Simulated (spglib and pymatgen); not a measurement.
A powder of CeSi₄Ni₉ is tetragonal.

Simulated powder pattern, Cu Kα, λ = 1.54184 Å (kinematic, ideal powder, no thermal factors, no anomalous dispersion; the 18 strongest lines at most, above 1 %, up to 2θ = 90°):

```tsv
2θ (°)	I/Imax (%)
26.63	12
31.33	20
35.37	14
36.05	21
36.28	16
39.05	21
39.67	100
47.53	40
48.24	32
48.60	20
50.72	8.0
52.25	14
57.04	9.8
61.44	7.2
62.19	9.4
77.88	8.4
83.88	7.2
85.48	9.9
```

### Question
Index the lines and give the lattice centring and cell parameters.

### Answer
Centring I, a = b = 7.830 Å, c = 11.421 Å, α = β = γ = 90.00°. Lines: 26.63° (211), 31.33° (004), 35.37° (114), 36.05° (222), 36.28° (310), 39.05° (204), 39.67° (312), 47.53° (215), 48.24° (323), 48.60° (411), 50.72° (116), 52.25° (420), 57.04° (404), 61.44° (316), 62.19° (424), 77.88° (525), 83.88° (408), 85.48° (624). The structure behind the pattern has space group I4/mcm (No. 140); the lines alone need not fix it.

Structure: Materials Project mp-31051, relaxed with DFT. By spglib and pymatgen, symprec 0.01 Å.
